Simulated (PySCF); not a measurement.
Gas-phase reaction: CuH + F₂ → CuF + HF

Energies from PySCF (xtb for GFN2), thermal terms from the rigid-rotor harmonic-oscillator model, ideal gas at 1 bar. † marks an energy on the PBE0/def2-TZVP geometry and frequencies; other levels use their own. MP2 freezes the core. 6-31G* has spherical d functions here. All species are closed-shell singlets. Cu: all electrons, no relativistic terms. MP2 isn't extrapolated to the basis-set limit; its ΔH°(298 K) is -567.8 kJ in def2-SVP and -585.2 kJ in def2-TZVPP. The harmonic model lacks anharmonicity and excited electronic states, which grow with temperature; levels with a mode under 35 cm⁻¹ are left out.

```csv
level,"ΔE electronic, kJ","ΔH°(298 K), kJ","ΔS°(298 K), J/K","ΔG°(1000 K), kJ"
BLYP/def2-TZVP†,-506,-495,2,-498
GFN2-xTB,-364,-352,2,-354
HF/6-31G*,-618,-606,1,-609
M06-2X/def2-TZVP†,-585,-574,2,-577
MP2/def2-SVP†,-579,-568,2,-571
MP2/def2-TZVPP†,-596,-585,2,-588
PBE0/def2-SVP†,-526,-515,2,-518
PBE0/def2-TZVP,-544,-532,2,-535
r2SCAN/def2-TZVP†,-536,-525,2,-528
ωB97M-V/def2-TZVP†,-549,-538,2,-541
ωB97X-V/def2-TZVP†,-553,-542,2,-545
```
ΔH° is lowest at HF/6-31G* and highest at GFN2-xTB. No reference value is set beside these.
